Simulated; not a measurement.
System: interstitial Li in BaWO4 (I4_1/a) (charge state +1). Calculation: PBE, PAW (plane waves to 420 eV).

96-site cell at the relaxed PBE lattice, the Γ point alone, smearing 0.01 eV, spin-restricted, no finite-size correction. Static, classical nuclei. Spin-orbit coupling is left out. The charge state is imposed; whether it is stable for some Fermi level was not computed. Sites that were not tried may lie lower.

One image of a converged migration path:

```xyz
97
Lattice="11.3780 0.0000 0.0000 0.0000 11.3780 0.0000 0.0000 0.0000 12.8664" Properties=species:S:1:pos:R:3 pbc="T T T"
Ba     2.8816    -0.0066     3.2493
Ba     2.8427     5.6900     3.2250
Ba     8.4809     0.0047     3.2304
Ba     8.5122     5.6949     3.2071
Ba     2.8684     2.8655     0.0328
Ba     2.8630     8.4964     0.0012
Ba     8.5015     2.8438     0.0042
Ba     8.5001     8.5489     0.0166
W     -0.0227     2.8465     3.2059
W      0.0092     8.5580     3.1862
W      5.6786     2.8458     3.2206
W      5.6799     8.5169     3.1987
W     -0.0039     0.0262     0.1908
W     -0.0214     5.7163     0.0295
W      5.6718    -0.0135    -0.0345
W      5.6843     5.6644    -0.0212
O      3.5370     4.1203     5.4665
O      3.5958     9.8289     5.4143
O      9.2189     4.2048     5.4234
O      9.2054     9.8901     5.4145
O      4.3393     3.5314     2.2361
O      4.3592     9.2073     2.1986
O     10.0428     3.5476     2.1995
O     10.0944     9.2781     2.1574
O      2.1233     1.5010     5.4453
O      2.1412     7.2326     5.4508
O      7.8482     1.5506     5.4144
O      7.8378     7.2222     5.4208
O      1.2712     2.1073     2.1957
O      1.3327     7.8302     2.2128
O      6.9848     2.1576     2.2012
O      6.9988     7.8321     2.1877
O      5.0061     1.5159     4.2242
O      4.9915     7.1886     4.1931
O     10.6496     1.5543     4.2318
O     10.6594     7.2543     4.1836
O      1.3050     4.9985     1.0037
O      1.3062    10.6479     1.1434
O      6.9990     4.9804     0.9911
O      6.9860    10.6931     0.9866
O      0.6974     4.1692     4.1876
O      0.7006     9.8562     4.2169
O      6.3799     4.1646     4.2159
O      6.3774     9.8363     4.1983
O      4.3361     0.6731     0.9523
O      4.3508     6.3485     0.9694
O      9.9778     0.6870     1.0963
O     10.0466     6.4243     1.0302
Ba    -0.1309     3.1868     9.5667
Ba    -0.0055     8.4160     9.6006
Ba     5.6926     2.8239     9.6212
Ba     5.7150     8.5096     9.6391
Ba    -0.0258     0.0056     6.4086
Ba     0.0025     5.7221     6.3463
Ba     5.7668    -0.0041     6.3908
Ba     5.6731     5.6798     6.4081
W      2.9502    -0.1184     9.5055
W      2.8403     5.6182     9.6451
W      8.6026     0.0290     9.6593
W      8.4650     5.7430     9.6357
W      2.8164     2.8104     6.4586
W      2.8869     8.5362     6.4374
W      8.5276     2.8770     6.4148
W      8.5450     8.5448     6.4061
O      0.6962     1.3403    12.0226
O      0.6665     7.0291    11.8786
O      6.3717     1.3065    11.8290
O      6.3881     6.9820    11.8467
O      1.4573     0.6297     8.7708
O      1.4817     6.2950     8.6753
O      7.2910     0.7158     8.6480
O      7.1172     6.3924     8.6518
O      5.0123     4.3286    11.8458
O      5.0086    10.0166    11.8431
O     10.6357     4.4245    11.8745
O     10.8223    10.1996    11.8462
O      4.1396     4.9303     8.6190
O      4.2747    10.5948     8.4876
O      9.7973     5.1370     8.5900
O      9.9479    10.6867     8.6994
O      2.1558     4.2825    10.6401
O      2.2407     9.9648    10.5249
O      7.8626     4.3613    10.6091
O      7.8999    10.1117    10.6786
O      4.0862     2.0619     7.4926
O      4.1903     7.7916     7.4218
O      9.8465     2.2005     7.4332
O      9.8954     7.8712     7.3835
O      3.5821     1.1364    10.5925
O      3.5370     6.9285    10.6509
O      9.3547     1.3490    10.6326
O      9.1456     7.0743    10.6310
O      1.4736     3.5091     7.4293
O      1.6124     9.2705     7.4784
O      7.1971     3.5514     7.4162
O      7.2534     9.2271     7.4471
Li     0.5319     0.3706    10.4437
```
Cell charge +1.

Task: Which atoms (counted from 1) feel the largest forces?

Result: 
```json
[
 {"atom": "97", "element": "Li", "Fx": "-0.68", "Fy": "-0.59", "Fz (eV/Å)": "-0.11"},
 {"atom": "89", "element": "O", "Fx": "0.18", "Fy": "0.11", "Fz (eV/Å)": "0.03"},
 {"atom": "82", "element": "O", "Fx": "-0.10", "Fy": "0.15", "Fz (eV/Å)": "0.09"}
]
```
